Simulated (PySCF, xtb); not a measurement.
C2H7GaO, SMILES C[CH2][GaH][OH]. Other conformers were not sampled.

Harmonic wavenumbers (cm⁻¹) from xtb with GFN2-xTB at its own minimum, in rising order: 30, 109, 204, 217, 246, 275, 391, 448, 559, 615, 626, 917, 976, 1045, 1190, 1212, 1404, 1453, 1487, 1490, 1638, 2921, 2939, 2978, 2985, 2997, 3705.

Question: What does PBE-D3(BJ)/def2-SVP (PySCF 2.14.0) give at its own minimum? (An estimate is asked for; the answer gives what the named calculation found.)

Answer: 65, 110, 202, 275, 347, 499, 515, 578, 617, 665, 799, 907, 935, 1023, 1167, 1199, 1345, 1378, 1423, 1430, 1929, 2955, 2970, 3014, 3032, 3044, 3728. Paired by order, the mean absolute difference is 68 cm⁻¹ and the zero-point energies are 50.1 and 51.7 kcal/mol.
